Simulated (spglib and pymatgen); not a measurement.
**Ce₅Sn₃ in I4/mcm**

Space group I4/mcm (No. 140); a = b = 12.6387 Å, c = 6.2661 Å, α = β = γ = 90.00°

```json
[
 {"atom": "Ce", "site": "16k", "symmetry": "m..", "x": "0.2194", "y": "0.0837", "z": "0.0000"},
 {"atom": "Ce", "site": "4b", "symmetry": "-42m", "x": "0.0000", "y": "0.5000", "z": "0.2500"},
 {"atom": "Sn", "site": "8h", "symmetry": "m.2m", "x": "0.1599", "y": "0.3401", "z": "0.0000"},
 {"atom": "Sn", "site": "4a", "symmetry": "422", "x": "0.0000", "y": "0.0000", "z": "0.2500"}
]
```

Q: List all atoms of the conventional cell.

A: 32 atoms, in fractional coordinates:

```csv
atom,x,y,z
Ce,0.0837,0.2194,0.5000
Ce,0.0837,0.7806,0.0000
Ce,0.2194,0.0837,0.0000
Ce,0.2194,0.9163,0.5000
Ce,0.2806,0.4163,0.5000
Ce,0.2806,0.5837,0.0000
Ce,0.4163,0.2806,0.0000
Ce,0.4163,0.7194,0.5000
Ce,0.5837,0.2806,0.5000
Ce,0.5837,0.7194,0.0000
Ce,0.7194,0.4163,0.0000
Ce,0.7194,0.5837,0.5000
Ce,0.7806,0.0837,0.5000
Ce,0.7806,0.9163,0.0000
Ce,0.9163,0.2194,0.0000
Ce,0.9163,0.7806,0.5000
Ce,0.0000,0.5000,0.2500
Ce,0.0000,0.5000,0.7500
Ce,0.5000,0.0000,0.2500
Ce,0.5000,0.0000,0.7500
Sn,0.1599,0.3401,0.0000
Sn,0.1599,0.6599,0.5000
Sn,0.3401,0.1599,0.5000
Sn,0.3401,0.8401,0.0000
Sn,0.6599,0.1599,0.0000
Sn,0.6599,0.8401,0.5000
Sn,0.8401,0.3401,0.5000
Sn,0.8401,0.6599,0.0000
Sn,0.0000,0.0000,0.2500
Sn,0.0000,0.0000,0.7500
Sn,0.5000,0.5000,0.2500
Sn,0.5000,0.5000,0.7500
```

The structure is the DFT-relaxed one (GGA, GGA+U or r2SCAN) of Materials Project entry mp-637308. (spglib and pymatgen; tolerance 0.01 Å.)
